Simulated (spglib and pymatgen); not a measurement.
## Ti$_{6}$O in P-31m

Space group P-31m (No. 162); a = 5.1048 Å, b = 5.1048 Å, c = 4.7306 Å, α = 90.00°, β = 90.00°, γ = 120.00°

```
atom  site  symmetry       x       y       z
----  ----  --------  ------  ------  ------
Ti      6k       ..m  0.3311  0.3311  0.7393
O       1a      -3.m  0.0000  0.0000  0.0000
```

In a 2×2×2 supercell of the conventional cell, repeated periodically, the O atom at (0.0000, 0.0000, 0.0000) of the first cell is replaced by Sc; no atom relaxes.

Task: Give the symmetry of the changed crystal and its independent sites.

Result: Trigonal, point group -3m (order 12, from 12), Pearson symbol hP56. Geometry alone; nothing is said of energy. Sites in one of the equivalent settings:

Space group P-31m (No. 162); a = b = 10.210 Å, c = 9.461 Å, α = β = 90.00°, γ = 120.00°

```tsv
atom	site	symmetry	x	y	z
Ti	6k	..m	0.3344	0.3344	0.1304
Ti	6k	..m	0.3344	0.3344	0.6304
Ti	12l	1	0.1656	0.5000	0.1304
Ti	12l	1	0.1656	0.6656	0.3696
Ti	6k	..m	0.1656	0.1656	0.8696
Ti	6k	..m	0.1656	0.1656	0.3696
Sc	1a	-3.m	0.0000	0.0000	0.0000
O	1b	-3.m	0.0000	0.0000	0.5000
O	3f	..2/m	0.0000	0.5000	0.0000
O	3g	..2/m	0.5000	0.5000	0.5000
```

Structure: Materials Project mp-882, relaxed with DFT. By spglib and pymatgen, symprec 0.01 Å.
